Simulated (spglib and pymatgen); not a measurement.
## Rb2GaSb2 in Pnma

Space group Pnma (No. 62); a = 15.501 Å, b = 10.868 Å, c = 9.388 Å, α = 90.00°, β = 90.00°, γ = 90.00°

| atom | site | symmetry | x | y | z |
|---|---|---|---|---|---|
| Rb | 8d | 1 | 0.0175 | 0.5324 | 0.2747 |
| Rb | 8d | 1 | 0.2298 | 0.0346 | 0.8959 |
| Ga | 4c | .m. | 0.1803 | 0.2500 | 0.2237 |
| Ga | 4c | .m. | 0.4065 | 0.2500 | 0.3999 |
| Sb | 4c | .m. | 0.1955 | 0.7500 | 0.1171 |
| Sb | 4c | .m. | 0.1371 | 0.2500 | 0.4910 |
| Sb | 4c | .m. | 0.3444 | 0.2500 | 0.1452 |
| Sb | 4c | .m. | 0.0659 | 0.2500 | 0.0174 |

**Question.** Decompose the zone-centre vibrations into irreducible representations and say which are IR or Raman active.

**Answer.** Point group mmm, 40 atoms in the primitive cell, 120 modes. Γ = 18Ag + 12B1g + 18B2g + 12B3g + 12Au + 18B1u + 12B2u + 18B3u. Acoustic: B1u + B2u + B3u. IR active: 17B1u + 11B2u + 17B3u. Raman active: 18Ag + 12B1g + 18B2g + 12B3g. Silent: 12Au. (Labels as in phonopy's character tables, standard setting.)

Structure: Materials Project mp-29371, relaxed with DFT. Analysis: spglib and pymatgen, 0.01 Å.
